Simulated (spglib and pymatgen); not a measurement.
SrHI: one structure

```yaml
crystal:
  lattice:
    - [4.28957, 0.00000, 0.00000]
    - [0.00000, 4.28957, 0.00000]
    - [0.00000, 0.00000, 9.09781]
  atoms:
    - { symbol: Sr, position: [0.00000, 0.50000, 0.14468] }
    - { symbol: Sr, position: [0.50000, 0.00000, 0.85532] }
    - { symbol: H, position: [0.50000, 0.50000, 0.00000] }
    - { symbol: H, position: [0.00000, 0.00000, 0.00000] }
    - { symbol: I, position: [0.00000, 0.50000, 0.68477] }
    - { symbol: I, position: [0.50000, 0.00000, 0.31523] }
```

### Question
Write the same structure as an XYZ file.

### Answer

```xyz
6
Lattice="4.2896 0.0000 0.0000 0.0000 4.2896 0.0000 0.0000 0.0000 9.0978" Properties=species:S:1:pos:R:3 pbc="T T T"
Sr     0.0000     2.1448     1.3163
Sr     2.1448     0.0000     7.7815
H      2.1448     2.1448     0.0000
H      0.0000     0.0000     0.0000
I      0.0000     2.1448     6.2299
I      2.1448     0.0000     2.8679
```

The structure is the DFT-relaxed one (GGA, GGA+U or r2SCAN) of Materials Project entry mp-24205. Worked out with spglib and pymatgen to 0.01 Å.
